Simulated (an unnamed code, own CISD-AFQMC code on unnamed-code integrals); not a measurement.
H3Al2, SMILES `[AlH-][AlH2]` (singlet; the order of the spin states depends on the level) (charge -1, multiplicity 1). This singlet lies 0.13 eV below the relaxed triplet at the level frozen-core CCSD(T)/aug-cc-pVTZ // B3LYP-D3(BJ)/def2-TZVPD (unnamed code); other levels give the other order.

Z-matrix (Å, degrees):
```
Al
H 1 1.6415
H 1 1.6419 2 105.09
Al 1 2.5930 2 122.09 3 144.77
H 4 1.6545 1 110.67 2 109.98
```
Charge -1, spin multiplicity 1.

Frozen-core correlation energies in aug-cc-pVDZ at a geometry from B3LYP-D3(BJ)/def2-TZVPD, on an HF energy of -485.53446 Ha (<S^2> = 0.00, restricted and unstable towards unrestricted orbitals). Wave-function levels are from the unnamed code, the walk from an own CISD-AFQMC code on the unnamed code integrals (time step 0.005/Ha, trial state from CCSD amplitudes, largest double 0.08).

```json
[
 {"level": "MP2", "correlation energy (mHa)": "-151.1"},
 {"level": "CCSD", "correlation energy (mHa)": "-194.3"},
 {"level": "CCSD(T)", "correlation energy (mHa)": "-201.4"},
 {"level": "CCSDT(Q)", "correlation energy (mHa)": "-203.6"}
]
```

### Question
What correlation energy does phaseless AFQMC give, and where does it lie among these levels?

### Answer
-202.3 ± 0.2 mHa (one standard error). AFQMC minus each level: MP2 -51.2 mHa, CCSD -8.0 mHa, CCSD(T) -0.9 mHa, CCSDT(Q) +1.4 mHa.
